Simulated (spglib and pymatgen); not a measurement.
Space group P2/c (No. 13); a = 7.6441 Å, b = 5.6363 Å, c = 11.1700 Å, α = γ = 90.00°, β = 100.55°

```
atom  site  symmetry       x       y       z
----  ----  --------  ------  ------  ------
Yb      4g         1  0.1990  0.1878  0.5843
Yb      2f         2  0.5000  0.3311  0.2500
Yb      2e         2  0.0000  0.2637  0.2500
W       4g         1  0.2905  0.7495  0.4003
O       4g         1  0.2166  0.5424  0.2487
O       4g         1  0.0755  0.0290  0.8965
O       4g         1  0.2886  0.0164  0.2879
O       4g         1  0.3484  0.1645  0.0632
O       4g         1  0.4803  0.6594  0.1105
O       4g         1  0.1452  0.4832  0.4322
```

Primitive lattice vectors (Å):
```
 7.6441   0.0000   0.0000
 0.0000   5.6363   0.0000
-2.0458   0.0000  10.9810
```

Compute the reciprocal basis b1, b2, b3 (a_i·b_j = 2π δ_ij).

rows in 1/Å:
```
0.8220  0.0000  0.1531
0.0000  1.1148  0.0000
0.0000  0.0000  0.5722
```

Zone volume 0.5243 Å⁻³.

Reduce the Γ-centred 6×8×4 Monkhorst–Pack mesh by symmetry and time reversal: how many points are left?

70 of 192.

The structure is the DFT-relaxed one (GGA, GGA+U or r2SCAN) of Materials Project entry mp-17646. Worked out with spglib and pymatgen to 0.01 Å.
